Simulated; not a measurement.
**Habitual settings against a tight run: Ag2O3 (P1, 10 atoms in the cell)**

Self-consistent single point.

```
CELL_PARAMETERS angstrom
      0.00000     6.44416     1.84591
      5.24512     0.00000     1.84591
      5.24512     6.44416     0.00000
ATOMIC_POSITIONS crystal
  Ag 0.82604 0.18483 0.57952
  Ag 0.17585 0.82305 0.41489
  Ag 0.83063 0.65783 0.07957
  Ag 0.66432 0.83636 0.42841
  O  0.31635 0.95015 0.51620
  O  0.94700 0.31436 0.22021
  O  0.03443 0.73500 0.29904
  O  0.73429 0.03361 0.93039
  O  0.41718 0.41064 0.58442
  O  0.66039 0.66065 0.84086
```

Level of theory: LDA (PW92), PAW files made with PBE (plane waves).

Base settings: basis.ecutwfc = 420 eV; kpoints.mp_grid.grid = 5 5 5; hamiltonian.xc = lda; hamiltonian.pseudopotentials = {kind: paw} (the program's default PAW files); scf.occupations.method = gaussian; scf.occupations.width = 0.02 eV.

Tight run (finer mesh or higher cutoff; not a proven limit): basis.ecutwfc: 420 eV → 590 eV; kpoints.mp_grid.grid: 5 5 5 → 7 7 7; scf.convergence.dr2_threshold: default (1e-07 eV) → 1e-09 eV. It gave top of the valence band (on the code's own zero) 9.77 eV; gap on the k-point mesh 0.48 eV; pressure -7.06 GPa; largest force (vector length) 1.198 eV/Å.

Quick runs, as changes from the base:
- A: the base itself
- B: basis.ecutwfc: 420 eV → 210 eV; kpoints.mp_grid.grid: 5 5 5 → 4 4 4; scf.occupations.method: gaussian → fermi_dirac; scf.occupations.width: 0.02 eV → 0.272 eV
- C: basis.ecutwfc: 420 eV → 250 eV; kpoints.mp_grid.grid: 5 5 5 → 6 6 6; scf.occupations.method: gaussian → cold; scf.occupations.width: 0.02 eV → 0.136 eV; scf.convergence.dr2_threshold: default (1e-07 eV) → 0.001 eV; width narrowed by the program to 0.0689 eV
- D: basis.ecutwfc: 420 eV → 335 eV; kpoints.mp_grid.grid: 5 5 5 → 6 6 6; scf.occupations.method: gaussian → cold; scf.occupations.width: 0.02 eV → 0.2 eV; width narrowed by the program to 0.0679 eV
- E: basis.ecutwfc: 420 eV → 250 eV; kpoints.mp_grid.grid: 5 5 5 → 3 3 3; kpoints.mp_grid.shift: default → 0.5 0.5 0.5
- F: basis.ecutwfc: 420 eV → 250 eV; kpoints.mp_grid.grid: 5 5 5 → 1 1 1; hamiltonian.xc: lda → pbesol [PBEsol]

Energies are extrapolated to zero smearing width, which holds to low order in the width alone.

Dashes: gap of B, left out as unsure on this mesh or at this smearing; time of B, E, F, under 30 s; energy of F, another energy zero.

Gaps are read on each run's own mesh, which may miss the band edges.

† marks runs with another functional, U, potentials or spin treatment: their distance from the tight run is not a convergence error alone.

The count of work is k-points × plane waves × bands × iterations; it is no time. Core times come from one kind of shared machine and are given to one figure; runs under 30 s give none.

Pressures in the table are the program's without its Pulay estimate, at a fixed set of plane waves; the tight run's value above holds the estimate.

The starting cell comes from a database of computed structures (which also holds hypothetical and non-ambient phases and stackings), without a prior relaxation at this level. Its atoms were displaced at random from the sites of space group no. 43. In the base run, with a pressure of about -7 GPa the cell is away from its equilibrium volume at this level. In the base run, forces exceed 1 eV/Å.

| run | energy less tight (meV/atom) | pressure less tight (GPa) | largest miss in a force vector (eV/Å) | gap on the mesh less tight (eV) | count of work / tight | core time / tight (rough) |
|---|---|---|---|---|---|---|
| A | 4.4 | -0.53 | 0.004 | -0.025 | 0.19 | 0.2 |
| B | 4734.4 | -262.49 | 1.234 | – | 0.025 | – |
| C | 1362.3 | -94.54 | 0.320 | -0.003 | 0.11 | 0.2 |
| D | 83.2 | -8.32 | 0.011 | -0.002 | 0.41 | 0.5 |
| E | 1367.7 | -94.70 | 0.293 | 0.102 | 0.018 | – |
| F† | – | -84.68 | 0.913 | 0.440 | 0.0014 | – |

Among the runs at the tight run's level, the energy misses run from 4.4 to 4734.4 meV/atom.

Keys are those of the program.
